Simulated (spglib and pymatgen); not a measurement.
Simulated powder pattern, Co Kα, λ = 1.79026 Å (kinematic, ideal powder, no thermal factors, no anomalous dispersion; the 14 strongest lines at most, above 1 %, up to 2θ = 90°):

```tsv
2θ (°)	I/Imax (%)
32.27	28
36.82	100
37.96	43
38.93	27
46.41	50
47.24	16
49.19	25
52.82	21
64.45	13
66.88	17
67.53	11
75.06	15
76.52	14
87.96	12
```

Question: Pick the candidate that matches the pattern.
A. HoGa3, Pm-3m (No. 221), a = b = c = 4.2275 Å, α = β = γ = 90.00°
B. HoGa, Cmcm (No. 63), a = 4.3010 Å, b = 10.7441 Å, c = 4.0248 Å, α = β = γ = 90.00°
C. HoGa3, P6₃/mmc (No. 194), a = b = 6.0756 Å, c = 9.3514 Å, α = β = 90.00°, γ = 120.00°
D. YHo, P-6m2 (No. 187), a = b = 3.6110 Å, c = 5.7992 Å, α = β = 90.00°, γ = 120.00°

Answer: B, HoGa, Cmcm (No. 63), a = 4.3010 Å, b = 10.7441 Å, c = 4.0248 Å, α = β = γ = 90.00°

Other candidates: HoGa3, DFT-relaxed, Materials Project mp-2688; HoGa3, DFT-relaxed, Materials Project mp-1188285; YHo, DFT-relaxed, Materials Project mp-1215900.

Coordinates from mp-1018073 of the Materials Project (computed, not measured). By spglib and pymatgen, symprec 0.01 Å.
